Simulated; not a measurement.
**Dielectric function and optical constants of NiBi2**

What colour and refractive index does NiBi2 have at this level of theory?

Calculated with an electronic-structure code; DFT, PBE, plane-wave PAW, default files, scalar-relativistic, independent-particle optical response without local fields.

**1. The starting structure**

Symmetry: C2/m, No. 12, monoclinic system. The conventional cell has a = 12.805 Å, b = 4.041 Å, c = 5.512 Å, α = 90.00°, β = 100.99°, γ = 90.00°. Bi has 4 Ni at 2.72 to 2.92 Å nearest. Nearest to Bi lie 3 Ni at 2.75 to 2.76 Å. Nearest to Ni lie 2 Ni at 2.61 Å and 7 Bi at 2.72 to 2.92 Å. Farther neighbours are not listed.

**2. Ground state and bands**

The self-consistent density comes first; it also tells whether there is a gap, which decides the occupations and the need for a Drude term.

This step: DFT, PBE, plane-wave PAW, default files, scalar-relativistic, ground state.

Input file input.yaml:

```yaml
crystal:
  lattice:
    - [6.40242, -2.02027, 0.0]
    - [6.40242, 2.02027, 0.0]
    - [-1.05058, 0.0, 5.41069]
  atoms:
    - { symbol: Bi, position: [0.84072, 0.84072, 0.17996] }
    - { symbol: Bi, position: [0.15928, 0.15928, 0.82004] }
    - { symbol: Bi, position: [0.58283, 0.58283, 0.3019] }
    - { symbol: Bi, position: [0.41717, 0.41717, 0.6981] }
    - { symbol: Ni, position: [0.76876, 0.76876, 0.6517] }
    - { symbol: Ni, position: [0.23124, 0.23124, 0.3483] }
kpoints:
  mp_grid: { grid: [6, 6, 4] }
  band_path:
    path:
      - [[0.0, 0.0, 0.0], [-0.5, -0.5, 1.0], [0.57439286, 0.57439286, 1.24165618], [-0.5, -0.5, 0.5], [-0.26439261, -0.73560739, 0.5]]
      - [[0.26439261, -0.26439261, -0.5], [0.0, 0.0, -0.5], [-1.57439286, -1.57439286, -0.24165618]]
      - [[-0.5, -0.5, 1.0], [-0.39237041, -0.60762959, 1.0]]
      - [[0.39237041, -0.39237041, 0.0], [0.0, 0.0, 0.0], [0.0, -0.5, 0.5]]
      - [[0.0, -0.5, 0.0], [0.0, 0.0, 0.0]]
    npoints: 6
scf:
  occupations: { method: fermi_dirac, width: 0.05 }
  n_extra_bands: 10
hamiltonian:
  xc: pbe
  pseudopotentials: { kind: paw }
output:
  forces: true
  stress: true
  populations: true
  write_bands: true
  write_density: true
  write_potential: true
  elf: true
  volumetric_format: npy
```

Launch:

```console
dft run input.yaml --threads 4 --pin off --max-ram 8192MiB --backend cpu --events-out ev --progress --plain --runs-dir out
```

Numbers of over 12 decimals in the logs are rounded to 6 here.

The program printed:

```text
scf.n_extra_bands = 10 over 48 filled bands (N_el = 96.0): the run solves 58 bands
Engine: dft, x86_64-unknown-linux-gnu
Pseudopotentials: kind: paw
Pseudopotential: Bi, paw, valence charge 15, recommended cutoff 420 eV (normal), Bi.paw
Pseudopotential: Ni, paw, valence charge 18, recommended cutoff 420 eV (normal), Ni.paw
Functional definition: PBE
  parameter kappa = 0.804
  parameter beta = 0.066725
  exchange = pbe_x(kappa = kappa, mu = beta*pi^2/3)
  correlation = pbe_c(beta = beta)
Crystal: 6 atoms, lattice volume = 139.970 Å³
Basis set: ecut = 420 eV, 2759 PW (Γ), exchange–correlation on 90×90×80 points (8 copies of the dense FFT grid, shifted against one another)
Bands: 58, of which v1, the nominal top of the filled ones, is band 48 counted from 1 (47 counted from 0)
Symmetry: 4 space group operations
Space group: C2/m (ITA 12), of the structure as read, at distance tolerance 5.2e-5 Å
k-points: 47 of 144
Non-local potential: Bi, projectors of the file, l = 0: 2, l = 1: 2, l = 2: 2, l = 3: 2
Non-local potential: Ni, projectors of the file, l = 0: 3, l = 1: 2, l = 2: 3, l = 3: 1
PAW form: soft (Blöchl's): semilocal exchange-correlation on the pseudo side does not see the compensation charge
PAW one-centre angular grid: Bi, 590 points (default); XC on 64 Gauss nodes
PAW one-centre angular grid: Ni, 590 points (default); XC on 64 Gauss nodes
Initial density: superposition of atomic densities (neutral atoms: chi_scale 0, normalization atom), corrected by the library's trained network
Initial wavefunctions: pseudopotential atomic-orbital guess
Functional: x = pbe(κ = 0.804, μ = 0.219515), c = pbe(β = 0.066725)
SCF iter   1: F=—  HF=-61265.855177 eV  |F-HF|=—  |Δ(HF+E_count)|=         —  Δρ=2.03e-3  dr2=5.41e-3  ethr=1.77e-3  ⟨swp⟩=7.0  Hψ=10528  notcnv=0  defer=30
preconditioner: auto → Kerker (q_TF=auto, 2.562 Å⁻¹)  [metal: Δε(μ)=0.022 eV  Ē_g=16.788 eV  σ=0.050 eV  W_gap=0.11  n_scr=38 (ndim 8)  ℏωp=28.1 eV  f_vac=0.002  D(μ)=2.74/eV (n_scr^D=12)]
SCF iter   2: F=—  HF=-61265.856887 eV  |F-HF|=—  |Δ(HF+E_count)|=   1.71e-3  Δρ=1.44e-3  dr2=3.07e-3  ethr=5.64e-6  ⟨swp⟩=2.1  Hψ=5384  notcnv=0  defer=78
SCF iter   3: F=—  HF=-61265.857094 eV  |F-HF|=—  |Δ(HF+E_count)|=   2.07e-4  Δρ=9.08e-4  dr2=7.24e-4  ethr=3.20e-6  ⟨swp⟩=2.0  Hψ=3357  notcnv=0  defer=78
SCF iter   4: F=—  HF=-61265.857000 eV  |F-HF|=—  |Δ(HF+E_count)|=   9.43e-5  Δρ=3.12e-4  dr2=1.21e-4  ethr=7.54e-7  ⟨swp⟩=2.0  Hψ=3063  notcnv=0  defer=78
SCF iter   5: F=—  HF=-61265.856981 eV  |F-HF|=—  |Δ(HF+E_count)|=   1.90e-5  Δρ=1.11e-4  dr2=1.75e-5  ethr=1.26e-7  ⟨swp⟩=2.2  Hψ=3283  notcnv=0  defer=78
SCF iter   6: F=—  HF=-61265.857016 eV  |F-HF|=—  |Δ(HF+E_count)|=   3.54e-5  Δρ=4.03e-5  dr2=2.39e-6  ethr=1.82e-8  ⟨swp⟩=2.0  Hψ=3384  notcnv=0  defer=78
SCF iter   7: F=—  HF=-61265.857016 eV  |F-HF|=—  |Δ(HF+E_count)|=   6.75e-8  Δρ=1.83e-5  dr2=4.18e-7  ethr=2.49e-9  ⟨swp⟩=2.5  Hψ=4701  notcnv=0  defer=78
SCF iter   8: F=-61265.857016 eV  HF=-61265.857016 eV  |F-HF|=1.80e-8  |Δ(HF+E_count)|=   2.61e-8  Δρ=3.46e-6  dr2=3.28e-8  ethr=1.04e-10  ⟨swp⟩=14.2  Hψ=19920  notcnv=0
SCF 1 converged in 8 iterations: F = -61265.857016 eV  dr2 = 3.28e-8
  greatest PAW one-centre occupation: 1.001 electrons in one spin orbital (limit 2), on the Ni atom at site 5 (counted from 0), in its partial waves of l = 1
NSCF: frozen V_eff on 65 k-points
SCF converged after 8 iterations
Free energy (F): -61265.857016 eV
Harris-Foulkes:  -61265.857016 eV  (|F-HF|=1.80e-8)
Internal energy: -61265.834031 eV  (E = F + TS)
E sigma→0 (E₀):  -61265.845524 eV
Entropy (-TS):   -0.022985 eV (-3.831 meV/atom)
Fermi energy:    13.387277 eV
--- Per-component energies (eV) ---
  E_band       = -963.540820
  E_kinetic    = 1782.383473
  E_local      = -16166.121669  (includes V_loc(G=0)·N_el)
  E_nonlocal   = 3523.826070
  E_hartree    = 6455.801330
  E_xc         = -775.545070
  E_vxc        = -797.014095  (∫ρ·V_xc dr)
  E_paw        = -45925.140451  (= ΣΔE_a)
  E_vpaw       = -2218.219257  (= ΣTr[D̂ρ^β])
  E_aug_tail   = -0.000749  (compensation charges beyond the density's cutoff)
  E_ewald      = -10161.036966
  E_smearing   = -0.022985  (= −TS)
  E_closure    = -0.000000  (closes the sum)
  Σ components = -61265.857016   (vs F -61265.857016, Δ=0.00e0)
--- Forces (eV/Å), atoms counted from 1 ---
  atom   1  Bi     0.03624743     0.00000000    -0.05465067
  atom   2  Bi    -0.03624743     0.00000000     0.05465067
  atom   3  Bi     0.01248159     0.00000000    -0.05975379
  atom   4  Bi    -0.01248159     0.00000000     0.05975379
  atom   5  Ni     0.13973441     0.00000000    -0.00183307
  atom   6  Ni    -0.13973441     0.00000000     0.00183307
  max |Σ_I F_I| component: 6.72e-18 eV/Å
--- Stress (GPa, compression-positive) ---
        2.223700       0.000000       0.074827
        0.000000       2.405424       0.000000
        0.074827       0.000000       2.741210
  P = ⅓ Tr σ = 2.4568 GPa (24.568 kbar)
--- Band table (eV; the first three rows and the last of 47) ---
  k-point 0: bands = [... 44 lower, 12.0615, 12.1153, 13.3175, 13.5491, 13.9406, 16.0224, 16.1619, 16.1959, ... 6 higher]
  k-point 1: bands = [... 44 lower, 12.0584, 12.7330, 13.1010, 14.1816, 14.6627, 15.3061, 15.3349, 15.8041, ... 6 higher]
  k-point 2: bands = [... 44 lower, 12.5639, 13.4551, 13.7120, 14.1703, 14.3402, 14.7133, 14.8460, 15.1076, ... 6 higher]
  k-point 46: bands = [... 44 lower, 12.2570, 12.6925, 12.6993, 13.9018, 13.9589, 15.3107, 15.5484, 15.8501, ... 6 higher]
--- Löwdin populations: 6 sites ---
  site symbol       q [e]
     0     Bi     15.0236
     1     Bi     15.0236
     2     Bi     15.0885
     3     Bi     15.0885
     4     Ni     17.6198
     5     Ni     17.6198
  spilling = 0.005585 (of n_electrons = 96.000000)
```

Run time: 6.9 s. Hardware: 4 threads of Intel Xeon Platinum 8488C (Sapphire Rapids), shared host; peak memory 0.83 GiB.

This run has no spin polarisation, although Ni can carry a moment.

This step gave:

```
free energy         : -61265.8570 eV
Fermi energy        : 13.39 eV
electrons           : 96
symmetry operations : 4
pressure            : 2.457 GPa
volume              : 140.0 Å³
gap on the path     : 0 eV
```

There are states at the Fermi level within the smearing, so the occupations stay smeared and the carriers get a Drude term. The cell is left with a pressure of 2.5 GPa and forces up to 0.14 eV/Å, as it stands unrelaxed at this level.

Electronic bands along the path, in eV, zero at the Fermi level; # counts the bands kept:

```csv
point,#16,#17,#18,#19,#20,#21,#22,#23
Γ,-1.35,-1.33,-1.27,-0.07,0.16,0.55,2.63,2.77
halfway,-1.23,-0.97,-0.38,0.00,0.36,0.77,1.55,1.79
Y,-1.35,-1.02,-1.01,-0.80,0.13,0.67,2.22,2.23
halfway,-1.42,-1.30,-1.09,-0.40,0.66,0.76,2.19,2.58
F,-1.37,-1.17,-1.10,-0.55,0.69,1.04,1.48,2.08
halfway,-1.44,-1.28,-1.02,-0.20,0.61,0.61,2.41,2.53
L,-1.27,-1.13,-0.69,-0.69,0.52,0.57,1.92,2.16
halfway,-1.25,-1.09,-0.68,-0.57,-0.06,0.12,1.09,1.51
I,-1.48,-1.41,-1.16,-1.04,-0.67,0.51,1.24,2.12
jump to I1,-1.48,-1.41,-1.16,-1.04,-0.67,0.51,1.24,2.12
halfway,-1.42,-1.37,-1.11,-1.00,-0.55,1.03,2.01,2.58
Z,-1.22,-0.82,0.07,0.33,0.78,0.95,1.33,1.46
halfway,-1.33,-1.18,-0.43,-0.18,0.98,0.98,1.33,2.22
F1,-1.37,-1.17,-1.10,-0.55,0.69,1.04,1.48,2.08
jump to Y,-1.35,-1.02,-1.01,-0.80,0.13,0.67,2.22,2.23
halfway,-1.39,-1.06,-0.91,-0.90,0.29,0.61,1.12,1.31
X1,-1.33,-1.27,-1.08,-0.80,-0.04,0.18,0.45,0.57
jump to X,-1.33,-1.27,-1.08,-0.80,-0.04,0.18,0.45,0.57
halfway,-1.45,-1.33,-1.32,-1.22,-1.12,-0.50,0.85,0.91
Γ,-1.35,-1.33,-1.27,-0.07,0.16,0.55,2.63,2.77
halfway,-1.47,-1.36,-1.04,-0.86,-0.26,0.01,1.33,2.24
N,-1.52,-1.28,-1.06,-0.87,-0.69,-0.09,1.35,2.55
jump to M,-1.58,-1.34,-1.33,-1.25,-1.06,-0.62,0.34,0.98
halfway,-1.42,-1.37,-1.20,-0.88,-0.38,-0.04,0.89,1.81
Γ,-1.35,-1.33,-1.27,-0.07,0.16,0.55,2.63,2.77
```

Valence density in the ac plane of the conventional cell at fractional y = 0.000, with atoms of Bi and Ni within 0.2 Å of it. It is the smooth field of the valence electrons, not physical close to the nuclei.

Values in e/Å³, 8 rows by 16 columns, each cell a mean:
```
 0  1  3  2  0  0  0  0  0  0  0  0  0  0  0  0
 0  1  6  3  0  0  3  2  0  0  0  0  2  0  0  0
 0  1  2  1  0  1  6  3  0  0  0  3 28  2  0  0
 0  0  0  0  0  1  2  1  0  0  0  2  7  0  0  0
 0  0  0 11  6  0  0  0  1  3  1  0  0  0  0  0
 0  0  1 19  6  0  0  0  3  7  2  0  1  3  1  0
 0  0  0  1  0  0  0  0  1  2  0  0  2  7  2  0
 0  0  0  0  0  0  0  0  0  0  0  0  1  2  1  0
```

ELF in the ac plane of the conventional cell at fractional y = 0.000, with atoms of Bi and Ni within 0.2 Å of it. It is the smooth field of the valence electrons, not physical close to the nuclei.

Ten even steps from '0' (0.04) to '9' (0.64), each cell a mean:
```
015665555421124565432100123455553200
036752135421356666631001123333332100
157632235422465457641001232222222110
257641245333552126641012323443222211
146665554334532226642112224884223211
124555443334542246643233235874222210
012333332224555566554444323542222100
001122223323445555555555432222332100
001222246532343345665455432233444321
011232369732322235652125433345566642
111232357532221136641225433455346763
111222233223210136652255423452125763
001223222232110025666664323541225762
001234444332100124666653113553356641
002455554421011233445421113456666420
```

**3. Spectrum**

The spectrum is a sum over vertical transitions between filled and empty bands at the fixed density, so many empty bands are needed.

This step: DFT, PBE, plane-wave PAW, default files, scalar-relativistic, independent-particle optical response without local fields.

input.yaml, the sections that differ from step 2:

```yaml
kpoints:
  mp_grid: { grid: [6, 6, 4] }
scf:
  occupations: { method: fermi_dirac, width: 0.05 }
output:
  optics:
    e_range: [0, 20]
    de: 0.05
    sigma: 0.15
    drude_damping: 0.03
    nscf_kmesh: { grid: [6, 6, 4] }
    bands: { spectra_wanted_up_to: 20 }
# crystal, hamiltonian: as in step 2
```

The program printed:

```text
[...]
Crystal: 6 atoms, lattice volume = 139.970 Å³
Basis set: ecut = 420 eV, 2759 PW (Γ)
Bands: 58, of which v1, the nominal top of the filled ones, is band 48 counted from 1 (47 counted from 0)
Symmetry: 4 space group operations
[...]
k-points: 47 of 144
[...]
SCF iter   1: F=—  HF=-61265.855193 eV  |F-HF|=—  |Δ(HF+E_count)|=         —  Δρ=2.03e-3  dr2=5.41e-3  ethr=1.77e-3  ⟨swp⟩=7.0  Hψ=10528  notcnv=0  defer=30
[...]
SCF iter  13: F=-61265.857009 eV  HF=-61265.857009 eV  |F-HF|=7.28e-12  |Δ(HF+E_count)|=    0.00e0  Δρ=2.22e-8  dr2=1.16e-12  ethr=1.00e-12  ⟨swp⟩=7.8  Hψ=7427  notcnv=0
SCF 1 converged in 13 iterations: F = -61265.857009 eV  dr2 = 1.16e-12
[...]
NSCF: frozen V_eff on 47 k-points
output.optics: what the bands over the 133 summed would add to eps1, eps2 and the energy-loss function is held between a lower and an upper bound (8 Lanczos steps). eps1, eps2 and their loss function (loss_summed_bands) are given on every row as the summed bands alone make them. Along an axis, on a row where the two bounds hold the loss function to about 1 % of the greater of itself and 0.5 % of |1/eps|, its cell (loss_completed) is given, with the completed eps1 and eps2 that it is formed of (a cell that is left empty reads nan in the table and null in the record). The two bounds hold it so along every axis on all 400 rows up to 20.000 eV. [rest of the remark cut]
SCF converged after 13 iterations
Free energy (F): -61265.857009 eV
[...]
Internal energy: -61265.834024 eV  (E = F + TS)
E sigma→0 (E₀):  -61265.845516 eV
Entropy (-TS):   -0.022985 eV (-3.831 meV/atom)
Fermi energy:    13.387270 eV
[...]
--- Band table (eV; the first three rows and the last of 47) ---
  k-point 0: bands = [... 44 lower, 12.0615, 12.1153, 13.3175, 13.5491, 13.9406, 16.0224, 16.1618, 16.1958, ... 6 higher]
  k-point 1: bands = [... 44 lower, 12.0584, 12.7330, 13.1010, 14.1816, 14.6627, 15.3060, 15.3349, 15.8041, ... 6 higher]
  k-point 2: bands = [... 44 lower, 12.5639, 13.4551, 13.7119, 14.1703, 14.3402, 14.7133, 14.8459, 15.1076, ... 6 higher]
  k-point 46: bands = [... 44 lower, 12.2570, 12.6924, 12.6993, 13.9018, 13.9589, 15.3107, 15.5484, 15.8500, ... 6 higher]
```

It took 11 min on 4 threads; peak memory 2.9 GiB.

This step gave:

| Quantity | Value |
| --- | --- |
| main peak of the optical conductivity above 1 eV, first axis | 3.249 eV |
| centre of weight of the strongest loss peak in the window | 16.36 eV |
| Drude plasma energy, first axis | 3.993 eV |
| bands summed | 133 |
| spectra valid up to | 31.40 eV |
| program's estimate of the k-sum error in Im epsilon | 0.11 % |
| electrons in the f-sum | 69.51 |

Im ε against photon energy; read off at these points:

```csv
photon energy (eV),E ∥ x,E ∥ y,E ∥ z
0.5,97.5,54.7,104
1.0,53.9,32.5,58.5
1.5,39.8,31.6,43.9
2.0,29.0,28.9,31.0
2.5,23.2,23.7,22.1
3.0,20.1,18.0,18.8
3.5,17.1,14.5,17.1
4.0,12.5,11.2,11.8
4.5,8.89,9.19,8.95
5.0,5.88,7.61,6.26
5.5,4.33,5.67,4.59
6.0,3.96,4.90,2.98
6.5,3.34,3.71,2.42
7.0,2.70,3.12,2.07
7.5,2.03,2.42,1.60
8.0,1.78,2.15,1.62
8.5,1.56,1.76,1.35
9.0,1.51,1.58,1.24
9.5,1.26,1.37,1.19
10.0,1.15,1.37,1.12
10.5,1.07,1.35,1.09
11.0,1.07,1.30,1.07
11.5,1.07,1.20,1.09
12.0,1.06,1.14,1.11
12.5,1.05,1.01,1.01
13.0,0.974,0.943,0.982
13.5,0.885,0.894,0.943
14.0,0.784,0.843,0.856
14.5,0.749,0.766,0.762
15.0,0.705,0.699,0.692
15.5,0.657,0.609,0.642
16.0,0.600,0.554,0.569
16.5,0.520,0.506,0.510
17.0,0.448,0.415,0.441
17.5,0.354,0.336,0.373
18.0,0.328,0.292,0.319
18.5,0.304,0.273,0.284
19.0,0.278,0.261,0.254
19.5,0.246,0.240,0.231
20.0,0.233,0.229,0.212
```

(Part 1 of 2 ends here.)

[Logs are printed without paths, hosts, clocks, repeated set-up lines and the standing remarks that a program may print on its own settings, such as how far it seeks lower states.]

[Hosts, paths, dates, database ids (printed as entryN), source tags and the programs' standing remarks are cut or masked in the printed files.]
